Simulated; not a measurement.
# What GeH2 (model cell, started as CdI2 type) distorts into, part 3 of 3

Wanted: the energy along a soft mode of GeH2 (model cell, started as CdI2 type) and the structure at the end.

DFT PBEsol, scalar-relativistic, plane waves, PAW.

So far. Step 4 (The mode frozen in, largest atomic shift 0.32 Å): The run ends at a pressure of 4.09 GPa, with forces up to 0.22 eV/Å. Step 5 (Energy along the mode, all amplitudes (two of the runs …): The lowest of the steps tried is at 0.32 Å, 14.2 meV/atom below the parent; the bottom of the well need not coincide with a step.

The structure was built from a prototype and need not be the compound's stable phase.

## (7) The new phase in its own primitive cell (continued)

Step by step:

```tsv
step	energy less that of the first step (eV)	largest force component (eV/Å)	pressure (GPa)	volume (Å³)
1	0.0000	0.0000	0.07	32.75
2	-0.0007	0.0000	-0.03	32.84
3	-0.0007	0.0000	0.00	32.83
4*	-0.0008	0.0000	0.00	32.83
```

Relaxation steps marked * repeat the geometry before them on a plane-wave basis chosen anew for their cell, so energy and pressure can jump there.

Forces are held to the 16 operations that the run works with; a distortion that breaks them can't arise in this run.

```tsv
conventional cell, symmetrised	before	after	change
a (Å)	3.552	3.546	-0.2 %
b (Å)	3.552	3.546	-0.2 %
c (Å)	2.596	2.611	+0.6 %
volume (Å³/atom)	10.92	10.94	+0.2 %
```

Final coordinates:

```
Ge H
1.0
     3.54572    0.00000    0.00000
     0.00000    3.54572    0.00000
     0.00000    0.00000    2.61122
Ge H
1 2
Cartesian
  0.0000 0.0000 0.0000
  0.0000 1.7729 0.0000
  1.7729 0.0000 0.0000
```

This step gave:

```yaml
pressure: -0.003138 GPa
volume_per_atom: 10.94 Å³
```

The forces vanish by symmetry and the pressure is -0.003 GPa, within the tolerances set. The cell now holds 10.94 Å³/atom.

## (8) Modes of the new phase, k-mesh 10×10×14

A relaxed structure may still be a saddle point, so its zone-centre modes are computed. No field response is asked, since the mesh shows no gap.

The input, input.yaml:

```yaml
crystal:
  lattice:
    - [3.5457183108, 0.0, 0.0]
    - [0.0, 3.5457183108, 0.0]
    - [0.0, 0.0, 2.6112215706]
  atoms:
    - { symbol: Ge, position: [0.0, 0.0, 0.0] }
    - { symbol: H, position: [0.0, 0.5, 0.0] }
    - { symbol: H, position: [0.5, 0.0, 0.0] }
kpoints:
  mp_grid: { grid: [10, 10, 14] }
hamiltonian:
  xc: pbesol
scf:
  occupations: { method: methfessel_paxton, width: 0.15 }
output:
  eigenvalues: true
phonons:
  method: dfpt
```

Started as:

```console
> dft run input.yaml --threads 4 --pin off --max-ram 7168MiB --backend cpu --events-out ev --progress --plain --runs-dir out
```

Numbers of over 12 decimals in the logs are rounded to 6 here.

Output:

```text
zone centre: on kpoints.mp_grid the ground state, and the responses unless they are solved on pairs of k-points, stand on 288 of the mesh's 1400 k-points, reduced under 8 symmetry operations, with k and −k counted as one. Each operation leaves every solved displacement unchanged or reverses it
[...]
Crystal: 3 atoms, lattice volume = 32.829 Å³
Basis set: ecut = 420 eV, 653 PW (Γ), exchange–correlation on 48×48×36 points (8 copies of the dense FFT grid, shifted against one another)
Bands: 12, of which v1, the nominal top of the filled ones, is band 8 counted from 1 (7 counted from 0)
Symmetry: 16 space group operations
k-points: 288 of 1400 (irreducible under 8 space group operations)
[...]
SCF iter   1: F=—  HF=-4283.869733 eV  |F-HF|=—  |Δ(HF+E_count)|=         —  Δρ=6.31e-3  dr2=8.13e-3  ethr=1.77e-3  ⟨swp⟩=5.1  Hψ=19332  notcnv=0
[...]
SCF iter   7: F=-4283.867762 eV  HF=-4283.867762 eV  |F-HF|=8.19e-12  |Δ(HF+E_count)|=  9.81e-10  S|Δr|=    0.00e0  Δρ=1.08e-7  dr2=3.33e-12  ethr=1.00e-12  ⟨swp⟩=4.1  Hψ=15955  notcnv=0
SCF 1 converged in 7 iterations: F = -4283.867762 eV  dr2 = 3.33e-12
[...]
DFPT response loops at Γ: preconditioner auto → Kerker (q_TF=auto, 2.420 Å⁻¹) (partly filled bands, converged f_vac=0.089); β = 1.00, the filter's whole step (`scf.mixing.beta` (0.50) is not read by the response loops under this deck's `scf.mixing.preconditioner`; to damp them name `kerker` or `kerker_dos`, under which they read `scf.mixing.beta`, and type it under 1.00, their step now; both keys bind the ground state too); Broyden in place of MSR1
SCF converged after 7 iterations
[...]
Free energy (F): -4283.867762 eV
[...]
Internal energy: -4283.866297 eV  (E = F + TS)
E sigma→0 (E₀):  -4283.867396 eV
Entropy (-TS):   -0.001466 eV (-0.489 meV/atom)
Fermi energy:    5.627153 eV
[...]
--- Band table (eV; the first three rows and the last of 288) ---
  k-point 0: bands = [... 4 lower, -18.9074, -6.9767, 3.4435, 6.0600, 6.0600, 7.9411, 14.7838, 15.6230]
  k-point 1: bands = [... 4 lower, -18.9125, -6.8765, 3.5102, 6.1642, 6.1642, 7.9356, 13.0118, 16.9983]
  k-point 2: bands = [... 4 lower, -18.9268, -6.5776, 3.7039, 6.4718, 6.4718, 7.7331, 11.1273, 18.0124]
  k-point 287: bands = [... 4 lower, -18.8396, 0.9466, 0.9466, 1.0963, 3.2509, 10.4388, 10.4388, 11.9006]
--- Phonons (Γ-DFPT): 5 representative perturbations + reference, on 288 of 1400 k-points (Σ response iterations 17) ---
  k mesh reduced under 8 symmetry operations, with k and −k counted as one. Each operation leaves every solved displacement unchanged or reverses it
  ASR residual: 2.383e-5 → 0.000e0 eV/Å²; symmetrization residual: 8.663e-7 eV/Å²
  ASR residual per site (eV/Å²): 2.38e-5 1.18e-5 1.18e-5
  Γ frequencies (cm⁻¹): 0.00 0.00 0.00 450.98 450.98 457.82 502.33 1102.88 1102.88
  non-analytic LO–TO correction: not included (Born effective charges unavailable; polar crystals: no LO–TO splitting at Γ)
```

It took 10 s on 4 threads of Arm Neoverse V2, shared host; peak memory 0.59 GiB; 37 s of CPU time.

Numbers from this step:

| Item | Value |
| --- | --- |
| sum-rule residual before enforcement | 2.38e-5 eV/Å² |
| point group | 4/mmm |
| highest optical mode at the zone centre (no LO-TO term) | 1103 cm⁻¹ |
| lowest optical zone-centre mode | 451.0 cm⁻¹ |

Patterns of degenerate modes are one choice out of their space. The modes at Γ (shares of kinetic energy by element, %):

```tsv
mode	frequency (cm⁻¹)	symmetry	Ge %	H %
1	0.0	acoustic	97	3
2	0.0	acoustic	97	3
3	0.0	acoustic	97	3
4	451.0	Eu	2	98
5	451.0	Eu	2	98
6	457.8	A2u	3	97
7	502.3	B2u	0	100
8	1102.9	Eu	0	100
9	1102.9	Eu	0	100
```

Displacements in mode 4 (451.0 cm⁻¹), the largest set to 1:
```
Ge1 -0.02  0.01  0.00
H2   1.00 -0.13  0.00
H3   0.41 -0.33  0.00
```

Displacements in mode 9 (1102.9 cm⁻¹), the largest set to 1:
```
Ge1 -0.01  0.00  0.00
H2  -0.42  0.00  0.00
H3   1.00  0.00  0.00
```

Before it was imposed, the acoustic sum rule was missed by 2.4e-5 eV/Å². Small misses are needed for a sound result but don't prove that mesh and cutoff are converged. The lowest optical mode is real, 451 cm⁻¹.

## (9) Results

```yaml
unstable_mode_of_the_parent: q = (0, 0, 0), 524i cm⁻¹
depth_at_the_lowest_point_sampled: 14.2 meV/atom
largest_atomic_shift_at_that_point: 0.32 Å
space_group_reached_within_0p01_a: P4/mmm
energy_gained_over_the_parent_first_relaxation_on_the_mesh_of_the_frozen_mode: 195 meV/atom
volume_per_atom_phase_reached: 10.9 Å³
lowest_optical_zone_centre_mode_phase_reached: 451 cm⁻¹
highest_optical_mode_at_the_zone_centre_no_lo_to_term_phase_reached: 1103 cm⁻¹
```

**Reading.** Along this mode the structure falls into P4/mmm, 195 meV/atom below the parent. At the parent's cell the well is 14.19 meV/atom deep on the steps tried, with its lowest point at a shift of 0.32 Å. Relaxing atoms and cell changes the gain by +181.24 meV/atom against the lowest step (energies at zero smearing). Most of the total comes from this relaxation. The new phase has no imaginary mode at the zone centre of its cell; other wavevectors were not checked. Of the 4 patterns followed to their end from this parent, this one reaches the lowest energy. Each path keeps the symmetry of its pattern, so a lower phase may lie along a pattern not tried. With no gap, or one that is small against the smearing, the frequencies hang on the k mesh and the smearing, most of all near Kohn anomalies. The volume moved by more than a tenth on the k mesh of the start, so the energy gain is rough. The starting cell was built on a prototype and not taken from a measurement, so the phase need not exist.

[Logs are printed without paths, hosts, clocks, repeated set-up lines and the standing remarks that a program may print on its own settings, such as how far it seeks lower states.]

[Hosts, paths, dates, database ids (printed as entryN), source tags and the programs' standing remarks are cut or masked in the printed files.]
